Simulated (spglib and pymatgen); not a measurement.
Film: CrF6, R-3, hexagonal axes (No. 148), a = b = 4.8048 Å, c = 13.1077 Å, α = β = 90.00°, γ = 120.00°.

Substrate: Pt, Fm-3m (No. 225), a = b = c = 3.9432 Å, α = β = γ = 90.00°; face (001).

**Question.** How well do low-index faces of CrF6 match Pt (001)? Give a small common cell within about 3 % in length and 1 % in angle.

**Answer.** Several could match; the one computed here: lattice matching after Zur and McGill, cells up to 250 Å², about 3 % in length and 1 % in angle, strain as put on the film; geometry alone, chemistry at the interface ignored.

| film face | film meshes | substrate meshes | area (Å²) | side 1 (Å) | side 2 (Å) | angle (°) | strain 1 (%) | strain 2 (%) |
|---|---|---|---|---|---|---|---|---|
| (001) | 8 | 21 | 163.3 | 8.36 | 19.52 | 90.0 | +0.5 | +1.6 |
| (100) | none | – | – | – | – | – | – | – |
| (110) | 5 | 24 | 186.6 | 8.36 | 22.48 | 82.9 | +0.5 | +2.1 |
| (012) | 6 | 19 | 147.7 | 11.50 | 13.94 | 67.2 | +0.7 | -1.3 |

Pt: Structure: Materials Project mp-126, relaxed with DFT.

Coordinates from mp-1391848 of the Materials Project (computed, not measured). (spglib and pymatgen; tolerance 0.01 Å.)
